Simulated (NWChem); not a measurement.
# C3H7FSi; SMILES [SiH2](F)CC=C

```xyz
12

Si    -0.4544    -0.9683     0.1009
F      0.2615    -2.4051    -0.1819
C      0.8212     0.4046    -0.0323
C      0.2167     1.6945     0.4221
C     -0.2796     2.6451    -0.3748
H     -1.5252    -0.7831    -0.9180
H     -1.0370    -1.0137     1.4725
H      1.6944     0.1280     0.5825
H      1.1579     0.4628    -1.0806
H      0.1428     1.8344     1.5082
H     -0.2370     2.5606    -1.4659
H     -0.7379     3.5479     0.0365
```
Atoms are numbered in this order, from 1.

Program: NWChem. Geometry: optimised at PBE0/def2-SVP. Not confirmed as a minimum by frequencies. Total energies compare along this basis series because the functional is fixed.

```csv
level,basis functions,energy (Ha),highest occupied level (eV),orbital gap (eV),dipole (D),relative time
PBE/pcseg-1,109,-507.4338,-6.32,5.15,1.51,4
PBE/aug-pcseg-1,182,-507.4459,-6.35,5.02,1.46,10
PBE/pcseg-2,252,-507.5998,-6.33,5.03,1.46,20
PBE/STO-3G,36,-501.2036,-3.02,5.48,0.15,1
PBE/def2-SVP,109,-507.2261,-6.19,5.19,1.32,4
```

Times are rough ratios from one shared machine.
